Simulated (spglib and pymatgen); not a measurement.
MnP structure problem

```cif
data_Mn4P4
_chemical_formula_sum 'Mn4 P4'
_space_group_name_H-M_alt 'Pnma'
_space_group_IT_number 62
_space_group_name_Hall '-P 2ac 2n'
_cell_length_a 5.15499
_cell_length_b 3.21773
_cell_length_c 5.79609
_cell_angle_alpha 90.000
_cell_angle_beta 90.000
_cell_angle_gamma 90.000
loop_
_atom_site_label
_atom_site_type_symbol
_atom_site_symmetry_multiplicity
_atom_site_Wyckoff_symbol
_atom_site_fract_x
_atom_site_fract_y
_atom_site_fract_z
_atom_site_occupancy
Mn1 Mn 4 c 0.00327 0.25000 0.69490 1
P1 P 4 c 0.18709 0.25000 0.07326 1
```

Q: List the strongest reflections for Cu Kα1 radiation (λ = 1.54056 Å).

A: Simulated powder pattern, Cu Kα1, λ = 1.54056 Å (kinematic, ideal powder, no thermal factors, no anomalous dispersion; the 30 strongest lines at most, above 1 %, up to 2θ = 90°):

| 2θ (°) | d (Å) | I/Imax (%) | hkl |
|---|---|---|---|
| 23.07 | 3.852 | 6.5 | (101) |
| 30.83 | 2.898 | 14 | (002) |
| 31.78 | 2.813 | 66 | (011) |
| 34.78 | 2.577 | 20 | (200) |
| 35.51 | 2.526 | 17 | (102) |
| 36.35 | 2.469 | 37 | (111) |
| 45.03 | 2.012 | 8.8 | (210) |
| 45.62 | 1.987 | 61 | (112) |
| 47.15 | 1.926 | 42 | (202) |
| 47.82 | 1.900 | 100 | (211) |
| 50.40 | 1.809 | 28 | (103) |
| 55.43 | 1.656 | 27 | (013) |
| 55.75 | 1.647 | 15 | (301) |
| 57.21 | 1.609 | 27 | (020) |
| 59.77 | 1.546 | 3.2 | (203) |
| 66.41 | 1.407 | 2.5 | (022) |
| 67.03 | 1.395 | 3.1 | (104) |
| 68.72 | 1.365 | 4.4 | (220) |
| 69.17 | 1.357 | 4.4 | (122) |
| 73.41 | 1.289 | 4.8 | (400) |
| 73.73 | 1.284 | 5.6 | (303) |
| 74.00 | 1.280 | 11 | (114) |
| 77.19 | 1.235 | 17 | (222) |
| 79.69 | 1.202 | 13 | (123) |
| 81.71 | 1.178 | 4.2 | (402) |
| 82.21 | 1.172 | 12 | (411) |
| 84.01 | 1.151 | 9.2 | (321) |
| 85.86 | 1.131 | 8.2 | (105) |
| 87.42 | 1.115 | 2.3 | (223) |
| 88.30 | 1.106 | 2.1 | (412) |

The structure is the DFT-relaxed one (GGA, GGA+U or r2SCAN) of Materials Project entry mp-2662. By spglib and pymatgen, symprec 0.01 Å.
